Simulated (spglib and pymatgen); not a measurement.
Space group Fm-3m (No. 225); a = 8.9528 Å, b = 8.9528 Å, c = 8.9528 Å, α = 90.00°, β = 90.00°, γ = 90.00°

```
atom  site  symmetry       x       y       z
----  ----  --------  ------  ------  ------
Cs      8c      -43m  0.2500  0.2500  0.2500
Pd      4a      m-3m  0.0000  0.0000  0.0000
F      24e      4m.m  0.0000  0.0000  0.2150
```

**Question.** List the spots of the zero-order Laue zone for the beam along [112].

**Answer.** one of each Friedel pair, out to 0.66 1/Å (kinematic intensities, thin crystal, no double diffraction; above 0.5 % of the strongest):

| hkl | g (1/Å) | d (Å) | I (%) |
|---|---|---|---|
| 1 1 -1 | 0.193 | 5.169 | 22 |
| 2 -2 0 | 0.316 | 3.165 | 100 |
| 3 -1 -1 | 0.370 | 2.699 | 6.6 |
| 1 -3 1 | 0.370 | 2.699 | 6.6 |
| 2 2 -2 | 0.387 | 2.584 | 69 |
| 4 0 -2 | 0.500 | 2.002 | 5.9 |
| 0 4 -2 | 0.500 | 2.002 | 5.9 |
| 4 -4 0 | 0.632 | 1.583 | 75 |
| 5 1 -3 | 0.661 | 1.513 | 5.4 |
| 5 -3 -1 | 0.661 | 1.513 | 5.4 |
| 3 -5 1 | 0.661 | 1.513 | 5.4 |
| 1 5 -3 | 0.661 | 1.513 | 5.4 |

Structure: Materials Project mp-504729, relaxed with DFT. Worked out with spglib and pymatgen to 0.01 Å.
